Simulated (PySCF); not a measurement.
Gas-phase reaction: S2 + 2 H ⇌ 2 SH

Computed with PySCF and rigid-rotor harmonic-oscillator thermochemistry at 1 bar. Table values come from the NASA 1993 polynomials. † marks an energy on the PBE0/def2-TZVP geometry and frequencies; other levels use their own. MP2 and CCSD(T) freeze the core. Open shells (unrestricted): S2 (multiplicity 3), H (multiplicity 2), SH (multiplicity 2, electronic degeneracy 4). Spin-orbit splitting is ignored; it lowers the true energy and changes the entropy of SH. MP2 isn't extrapolated to the basis-set limit; its ΔH°(298 K) is -255.7 kJ in def2-SVP and -247.6 kJ in def2-TZVPP. CCSD(T) isn't extrapolated to the basis-set limit; its ΔH°(298 K) is -293.6 kJ in def2-SVP and -288.3 kJ in def2-TZVPP. The harmonic model lacks anharmonicity and excited electronic states, which grow with temperature; levels with a mode under 35 cm⁻¹ are left out. The table's entry may be an old estimate for S2, SH (not checked at source).

ΔH° and ΔS° at 298 K: table -286 kJ, -66 J/K; CCSD(T)/def2-SVP† -294 kJ, -62 J/K; MP2/def2-TZVPP† -248 kJ, -62 J/K; PBE/def2-SVP -234 kJ, -62 J/K.

Question: With the heat capacities included, give log10 K at 500, 600, 1400, 1600, 2500 K for each.

Answer: 
| T (K) | table | CCSD(T)/def2-SVP† | MP2/def2-TZVPP† | PBE/def2-SVP |
|---|---|---|---|---|
| 500 | 26.3 | 27.4 | 22.6 | 21.2 |
| 600 | 21.3 | 22.2 | 18.2 | 17.0 |
| 1400 | 6.7 | 7.1 | 5.4 | 4.9 |
| 1600 | 5.3 | 5.6 | 4.1 | 3.7 |
| 2500 | 1.7 | 1.9 | 0.9 | 0.7 |
Ten kJ in ΔG° is worth 1.04 decades in K at 500 K and 0.21 at 2500 K. Holding ΔH° and ΔS° at their 298 K values would give 2.5 (table), 2.9 (CCSD(T)/def2-SVP†), 2.0 (MP2/def2-TZVPP†) at 2500 K.
